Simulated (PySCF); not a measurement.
Gas-phase reaction: 2 SnF₂ + 3 Cl₂ ⇌ 2 SnCl₃ + 4 F

Energies from PySCF (xtb for GFN2), thermal terms from the rigid-rotor harmonic-oscillator model, ideal gas at 1 bar. † marks an energy on the PBE0/def2-TZVP geometry and frequencies; other levels use their own. MP2 freezes the core. Open shells (unrestricted): SnCl₃ (multiplicity 2), F (multiplicity 2, electronic degeneracy 6); the rest are closed-shell singlets. GFN2 has no spin-polarisation term. Spin-orbit splitting is ignored; it lowers the true energy and changes the entropy of F. B3LYP is the form with VWN-RPA correlation. Sn: scalar-relativistic def2 core potential, no spin-orbit coupling. SnCl₃: computed as isolated molecules; such fragments, hydroxides, amides, oligomers or adducts are transient or little studied in the gas. MP2 isn't extrapolated to the basis-set limit; its ΔH°(298 K) is 674.3 kJ in def2-SVP and 859.2 kJ in def2-TZVPP. The harmonic model lacks anharmonicity and excited electronic states, which grow with temperature; levels with a mode under 35 cm⁻¹ are left out. Soft modes under 120 cm⁻¹ make the harmonic entropy rough for SnCl₃.

ΔH° and ΔS° at 298 K: B3LYP/def2-TZVP† 845 kJ, 112 J/K; BLYP/def2-TZVP† 946 kJ, 112 J/K; GFN2-xTB 993 kJ, 114 J/K; M06-2X/def2-TZVP† 768 kJ, 112 J/K; MP2/def2-SVP† 674 kJ, 112 J/K; MP2/def2-TZVPP† 859 kJ, 112 J/K.

With the heat capacities included, give log10 K (1 bar) at 800, 1200, 1400, 1600, 2500 K from B3LYP/def2-TZVP†, BLYP/def2-TZVP†, GFN2-xTB, M06-2X/def2-TZVP†, MP2/def2-SVP†, MP2/def2-TZVPP†.


| T (K) | B3LYP/def2-TZVP† | BLYP/def2-TZVP† | GFN2-xTB | M06-2X/def2-TZVP† | MP2/def2-SVP† | MP2/def2-TZVPP† |
|---|---|---|---|---|---|---|
| 800 | -48.7 | -55.3 | -58.4 | -43.7 | -37.6 | -49.6 |
| 1200 | -29.9 | -34.3 | -36.4 | -26.6 | -22.5 | -30.5 |
| 1400 | -24.5 | -28.3 | -30.0 | -21.6 | -18.1 | -25.0 |
| 1600 | -20.4 | -23.7 | -25.3 | -17.9 | -14.8 | -20.9 |
| 2500 | -10.0 | -12.1 | -13.2 | -8.4 | -6.4 | -10.3 |
